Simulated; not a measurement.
An input for the program (HgC2S2N2 (C2/m)):

```yaml
crystal:
  lattice:
    - [5.439, -2.021, 0.0]
    - [5.439, 2.021, 0.0]
    - [-0.5921680587, 0.0, 6.4076955288]
  atoms:
    - { symbol: Hg, position: [0.0, 0.0, 0.0] }
    - { symbol: C, position: [0.2661513025, 0.2661513025, 0.2233405963] }
    - { symbol: C, position: [0.7338486975, 0.7338486975, 0.7766594037] }
    - { symbol: S, position: [0.1320101513, 0.1320101513, 0.3259806969] }
    - { symbol: S, position: [0.8679898487, 0.8679898487, 0.6740193031] }
    - { symbol: "N", position: [0.3633996325, 0.3633996325, 0.1569129335] }
    - { symbol: "N", position: [0.6366003675, 0.6366003675, 0.8430870665] }
kpoints:
  mp_grid: { grid: [6, 6, 4] }
hamiltonian:
  xc: pbe
  pseudopotentials: { kind: paw, paw: { folder: soft_1 } }
scf:
  occupations: { method: fixed }
gw:
  n_empty_bands: 228
  ecut_chi: 150
  qp_bands: [v1, c1]
  qp_kpoints: []
  bse:
    transition_bands: [v11, c6]
    qp_source: scissors
    spin: singlet
    broadening: 0.15
    e_max: 10
    de: 0.1
    n_excitons: 12
    scissors: 1.815
```

```sh
dft run input.yaml --threads 2 --pin off --max-ram 92160MiB --backend cuda --events-out ev --progress --plain --runs-dir out --devices 1 --max-vram 13GiB
```

Question: Estimate wall time and host memory on 1 × NVIDIA H100 80GB HBM3 (shared by 6 runs) with 2 threads of AMD EPYC 7R13 (Zen 3), shared host.

It took 2.1 min; on shared hardware allow 63 s to 4.2 min. Peak host memory was 3.5 GiB. The sizes that set the cost: 2761 plane waves a state, 47 irreducible k points, 253 bands summed, 583 plane waves in the screening, 9504 rows in the electron-hole matrix and 9 SCF cycles.

The kernel grows as the square of the matrix size, and full diagonalisation as its cube.

[Paths, hosts, dates, memory and timing lines, banners, echoed tables and standing remarks are left out of the program output.]

[Logs are printed without paths, hosts, clocks, repeated set-up lines and the standing remarks that a program may print on its own settings, such as how far it seeks lower states.]

[Runs of the session that timed out or met a known fault of the program may be left out.]

[Cells called generated may have been cut or substituted from an entry of the Crystallography Open Database or the Materials Project.]

[Hosts, paths, dates, database ids (printed as entryN), source tags and the programs' standing remarks are cut or masked in the printed files.]
